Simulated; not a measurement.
A set of cells, compared by their band gap.

Cell A: HfO2 (Pca2₁), 12 atoms in the cell, a perfect crystal on lattice vectors that match the other cells', k-point mesh 6×6×6 on the run's own vectors.

Cell B: a slab of HfO2 (Pca2₁) cut along (100), 18 atoms, rectangular cell of 5.07 × 5.10 Å (25.9 Å²), symmetry P2₁, 9.6 Å thick under 17 Å of vacuum, in-plane vectors held at the crystal's; planes from bottom to top: H | O | HfHO | O2 | O | Hf2 | O | O2 | HfHO | O | H; added, foreign or displaced atoms, above the top plane and below the bottom plane and within the planes: two times OH bound through O to 1 Hf at 1.96 Å; two times H bound to 1 O at 0.98 Å; spin state with PBE: run without spin, k-point mesh 6×6×1.
```xyz
18
Lattice="5.0690 0.0000 0.0000 0.0000 5.1011 0.0000 0.0000 0.0000 26.7860" Properties=species:S:1:pos:R:3 pbc="T T T"
Hf     1.4023     1.1138    11.1781
Hf     3.6676     3.6641    15.6078
Hf     1.4624     3.6483    13.2110
Hf     3.6079     1.0977    13.5747
O      0.2463     1.8499    12.6450
O      4.8241     4.4003    14.1410
O      0.3949     4.3502    11.3732
O      4.6752     1.7996    15.4128
O      2.3600     2.4011    14.6539
O      2.7105     4.9515    12.1316
O      2.3631     4.9046    14.7174
O      2.7074     2.3540    12.0682
O      3.6947     4.0401    17.5270
H      3.7895     4.7279    18.1941
H     -0.5766     4.2208    11.3896
O      1.3729     1.4913     9.2591
H      1.2730     2.1812     8.5944
H      5.6465     1.6701    15.3948
```

All numbers come from an electronic-structure code, plane waves with PAW, the program's default PAW set, cutoff 420 eV, 500 eV for r2SCAN. The structures are at rest with PBE, within the held lattices; other levels are single points on them. Neutral cells; Fermi-Dirac smearing of at most 0.05 eV in the solids, energies taken to zero width. The lattices are those relaxed with PBE, so at other levels the solids can be strained, which adds to the spread. The structures are the rest points that the relaxations reached, not proven lowest. Spin-orbit coupling is left out. No correction for cell size. A dispersion term ran beside these levels; it doesn't touch the electrons. Gaps are highest filled to lowest empty Kohn-Sham level on the run's k-point mesh, states of defects and surfaces included; edges off the mesh make the true gap smaller, and under 0.08 eV counts as none.

Task: Predict the band gap (eV) of each cell with r2SCAN.

Result: 
```json
[
 {"cell": "A", "r2SCAN": "4.89"},
 {"cell": "B", "r2SCAN": "5.00"}
]
```

With r2SCAN the value of B exceeds that of A by 0.11 eV.

Task: Does the picture change with the functional?

Result: 
```tsv
system	PBE
A	4.38
B	4.41
```

With PBE the value differs by no more than 0.03 eV between the cells.
